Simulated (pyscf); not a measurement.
Optimised with ωB97X-D3(BJ)/def2-SVP in PySCF.

Question: Estimate the classical barrier height and the reaction energy of `[O]=[Nb]([OH])([OH])[OH]` + `[NH3]` -> `[NH2][Nb](=[O])([OH])[OH]` + `[OH2]` at ωB97M-D3(BJ)/def2-TZVP. The step runs on the singlet surface, breaks Nb–O, H–N and forms N–Nb, H–O; take the separated reactants as zero.

Answer: ΔE‡ = 49.6 kJ/mol, ΔE = +49.7 kJ/mol. Zero-point energy shifts the barrier by -1.3 kJ/mol. It is a four-centre exchange, with an imaginary mode of 905i cm⁻¹. On the reactant side the descent ends in an adduct with a N–Nb contact, 68.4 kJ/mol under the separated species and 110.1 kJ/mol under the saddle at ωB97X-D3(BJ)/def2-TZVP. On the product side the descent ends in an adduct with a Nb–O contact, 35.4 kJ/mol under the separated species and 28.9 kJ/mol under the saddle at ωB97X-D3(BJ)/def2-TZVP. What is counted as formed (N–Nb) is already present as a longer contact in the reactant adduct; forming that adduct is a step of its own. What is counted as broken (Nb–O) persists as a longer contact in the product adduct; parting that adduct is a step of its own. One saddle was located; it need not be the lowest between these sides. Elements past Kr carry the def2 core potentials, without spin-orbit coupling.
